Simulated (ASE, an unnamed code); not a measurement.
Si (diamond structure), cell Si64, with the crystal as the starting point [in the CHGNet run: it stayed crystalline; mean temperature 300 K (target 300 K); density 2.23 g/cm³, volume +5 % from the start crystal's], 300 K. 6 frames were taken from MD with the machine-learned potential CHGNet 0.3.0 (ASE) and computed both with PBE (unnamed code) and with the machine-learned potential CHGNet 0.3.0.

| Property | Result |
|---|---|
| plane-wave cutoff | 420 eV |
| k-points | Γ only |
| Fermi-Dirac width | 0.026 eV |
| spin | not polarised; no spin-orbit coupling |

The cell was prepared with CHGNet: settle: 800 steps of 2.0 fs, 300 K, Langevin with a Berendsen-type barostat every 10 steps; hold: 300 steps, 300 K, NVT (Langevin) at the mean cell. A crystal that survives a few picoseconds in a small periodic cell needn't be the stable phase at this temperature. On the run's last frame a denser k-mesh moved the forces by 0.033 eV/Å rms, the static pressure by -0.64 GPa and the free energy by -102 meV/atom, which is about how far such values are converged.

Estimate the errors of the potential against DFT for these frames.


| Property | Value |
|---|---|
| rms force component in DFT | 0.78 eV/Å |
| rms force difference, CHGNet less DFT | 0.394 eV/Å |
| relative force difference | 50 % |
| slope of CHGNet against DFT forces | 0.50 |
| rms difference of relative energies | 3.7 meV/atom |
| spread of DFT energies over the frames | 7.6 meV/atom |
| static pressure, CHGNet less DFT | +0.69 GPa |
Forces are off by 50 % of their rms size. The potential was trained on another code's PBE and PBE+U relaxation paths of database crystals (MPtrj), so part of the difference is that of settings: a denser k-mesh moves the DFT forces of one frame by 0.033 eV/Å rms and its pressure by -0.64 GPa.
